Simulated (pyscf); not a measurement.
A first-order saddle from PySCF, ωB97X-D3(BJ)/def2-SVP:

```xyz
9

O     -0.2055     0.7517     0.4592
O     -1.0664    -0.1607     1.3778
H     -0.3308    -0.5477     1.8794
C     -0.4512     0.3957    -0.8593
C     -1.2102    -0.6087    -1.2873
H      0.7150     1.9113     0.3770
H      0.0789     1.0761    -1.5295
H     -1.3047    -0.7598    -2.3646
H     -1.7426    -1.2683    -0.6028
```
Charge 0, spin multiplicity 2.

Surface: doublet, charge 0. Lowest wavenumbers (cm⁻¹): 1725i, 149, 153, 299, 336.

Question: Name the species on either side of this saddle.

Answer: vinyl alcohol (H₂C=CH–OH) + hydroxyl (OH•) ⇌ H₂C=CH–O–OH + H atom (H•), a substitution at O read from left to right: H–O broken and O–O formed. At ωB97M-D3(BJ)/def2-TZVP it lies +78.8 kcal/mol from the left side (each side as separated species at their lowest minima found). On the reactant side the descent ends in a complex, 4.0 kcal/mol under the separated species and 83.2 kcal/mol under the saddle at ωB97X-D3(BJ)/def2-TZVP. The same reactants have a lower exit, to •H₂C–CH₂–O–OH (barrier +73.2 kcal/mol at ωB97M-D3(BJ), against +78.8 kcal/mol here). H₂C=CH–OH lies 10.4 kcal/mol over its isomer H₃C–CH=O, and others may lie lower still (electronic energy, ωB97M-D3(BJ)). H₂C=CH–O–OH lies 95.7 kcal/mol over its isomer H₃C–C(=O)–OH, and others may lie lower still (electronic energy, ωB97M-D3(BJ)). This is the saddle that the search found; another between the same sides may lie lower. The angle at the attacked O is 147°. Left out: the spin-orbit lowering of OH.
